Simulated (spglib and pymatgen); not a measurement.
Pr2MgNi2: one structure

A powder of Pr2MgNi2 is tetragonal.

Simulated powder pattern, Cu Kα, λ = 1.54184 Å (kinematic, ideal powder, no thermal factors, no anomalous dispersion; the 18 strongest lines at most, above 1 %, up to 2θ = 90°):

```tsv
2θ (°)	I/Imax (%)
16.64	20
22.83	6.7
23.62	13
26.46	16
33.09	30
35.23	100
37.77	21
43.31	6.7
46.64	13
49.92	14
51.47	8.6
55.56	16
57.01	9.5
61.51	9.8
67.86	6.6
70.71	10
71.69	7.1
79.05	9.1
```

Q: Index the lines and give the lattice centring and cell parameters.

A: Centring P, a = b = 7.5324 Å, c = 3.8946 Å, α = β = γ = 90.00°. Lines: 16.64° (110), 22.83° (001), 23.62° (200), 26.46° (210), 33.09° (201), 35.23° (211), 37.77° (310), 43.31° (320), 46.64° (002), 49.92° (410), 51.47° (330), 55.56° (411), 57.01° (331), 61.51° (312), 67.86° (511), 70.71° (412), 71.69° (521), 79.05° (213). The structure behind the pattern has space group P4/mbm (No. 127); the lines alone need not fix it.

Structure: Materials Project mp-2926, relaxed with DFT. Worked out with spglib and pymatgen to 0.01 Å.
